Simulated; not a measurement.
Input for the program: R-PBE/def2-TZVPP on C3H4O (SMILES C=CC=O), a point of a torsion scan.

Input for the program:
```yaml
crystal:
  periodic: [false, false, false]
  atoms:
    - {symbol: C, position_ang: [1.19460755, 0.06107387, -0.07268407]}
    - {symbol: C, position_ang: [0.03081910, -0.42565887, 0.34015427]}
    - {symbol: C, position_ang: [-1.24647653, 0.16124321, -0.07462394]}
    - {symbol: O, position_ang: [-2.30928274, -0.40059418, -0.02908405]}
    - {symbol: H, position_ang: [1.24621516, 0.94840564, -0.68389987]}
    - {symbol: H, position_ang: [2.13302142, -0.40262706, 0.18001947]}
    - {symbol: H, position_ang: [-0.03205307, -1.33015478, 0.92934743]}
    - {symbol: H, position_ang: [-1.15509951, 1.18398370, -0.49287357]}
basis:
  gaussian:
    orbitals: def2-TZVPP
hamiltonian:
  xc: {name: PBE}
scf: {lower_state_search: off}
```

Program output:

```
WARN dft: RAYON_NUM_THREADS=2 ignored (pool sized by the plan → 2); use --threads N
Functional definition: PBE
these checks for a lower state are left out or cut short: stability, starts, cluster_reference, orbital_swaps, neighbouring_geometries, increment
integrals: 0.07 GiB planned
927 factors; their error is unknown
mean field: 0.62 GiB planned
mean field evaluation 1: about -5208.9369 eV, gradient 6.4e1 eV
mean field evaluation 2: about -5197.1878 eV, gradient 9.6e1 eV
mean field evaluation 4: about -5217.7115 eV, gradient 9.8e0 eV
mean field evaluation 8: about -5217.9188 eV, gradient 6.8e-2 eV
mean field evaluation 16: about -5217.8964 eV, gradient 5.6e-5 eV
mean field -5217.89643376 eV, -191.7541571235 hartree, gradient 6.4e-6 eV, S^2 0.000000; 0 other end points of the search recorded, 0 dependent functions left out
reference -5217.89646838 eV, -191.7541583958 hartree; 15, 15 occupied and 165, 165 virtual orbitals, 927 factors
Total energy: -5217.89646838 eV, -191.7541583958 hartree
Checks for a lower state left out: stability, starts, cluster_reference, orbital_swaps, neighbouring_geometries, increment
```

The calculation finished and met its thresholds.

Cost: about 1.9 core-seconds (a rough figure).
